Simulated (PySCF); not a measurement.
Gas-phase reaction: Al + 5 Al(CH3)3 → 6 AlH(CH3)2 + C3H3 (propargyl)

Computed with PySCF and rigid-rotor harmonic-oscillator thermochemistry at 1 bar. † marks an energy on the PBE0/def2-TZVP geometry and frequencies; other levels use their own. CCSD(T) freezes the core. 6-31G* has spherical d functions here. Open shells (unrestricted): Al (multiplicity 2), C3H3 (propargyl) (multiplicity 2); the rest are closed-shell singlets. Spin-orbit splitting is ignored; it lowers the true energy and changes the entropy of Al. B3LYP is the form with VWN-RPA correlation. AlH(CH3)2: computed as isolated molecules; such fragments, hydroxides, amides, oligomers or adducts are transient or little studied in the gas. CCSD(T) isn't extrapolated to the basis-set limit. Warning, large T1 diagnostic: C3H3 (propargyl) (CCSD(T)/def2-SVP†). Warning, spin contamination: C3H3 (propargyl) (CCSD(T)/def2-SVP†, HF/6-31G*).

LDA/def2-TZVP† gives ΔH°(298 K) = 383 kJ.

Question: What do B3LYP/6-31G*, HF/6-31G*, CCSD(T)/def2-SVP† give?

Answer: B3LYP/6-31G*: 307 kJ; HF/6-31G*: 256 kJ; CCSD(T)/def2-SVP†: 311 kJ. For scale, ΔH°(298 K) is 383 kJ at this level, 334 kJ at ωB97M-V/def2-TZVP†, and runs from 248 to 383 kJ over the 18 levels computed.
